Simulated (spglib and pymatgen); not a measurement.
Space group I4/mmm (No. 139); a = b = 4.0438 Å, c = 8.1006 Å, α = β = γ = 90.00°

```json
[
 {"atom": "Li", "site": "2a", "symmetry": "4/mmm", "x": "0.0000", "y": "0.0000", "z": "0.0000"},
 {"atom": "Ag", "site": "4d", "symmetry": "-4m2", "x": "0.0000", "y": "0.5000", "z": "0.2500"},
 {"atom": "Ag", "site": "2b", "symmetry": "4/mmm", "x": "0.0000", "y": "0.0000", "z": "0.5000"}
]
```

Question: Generate every atomic position in the conventional cell.

Answer: 8 atoms, in fractional coordinates:

| atom | x | y | z |
|---|---|---|---|
| Li | 0.0000 | 0.0000 | 0.0000 |
| Li | 0.5000 | 0.5000 | 0.5000 |
| Ag | 0.0000 | 0.5000 | 0.2500 |
| Ag | 0.0000 | 0.5000 | 0.7500 |
| Ag | 0.5000 | 0.0000 | 0.2500 |
| Ag | 0.5000 | 0.0000 | 0.7500 |
| Ag | 0.0000 | 0.0000 | 0.5000 |
| Ag | 0.5000 | 0.5000 | 0.0000 |

Structure: Materials Project mp-862716, relaxed with DFT. Analysis: spglib and pymatgen, 0.01 Å.
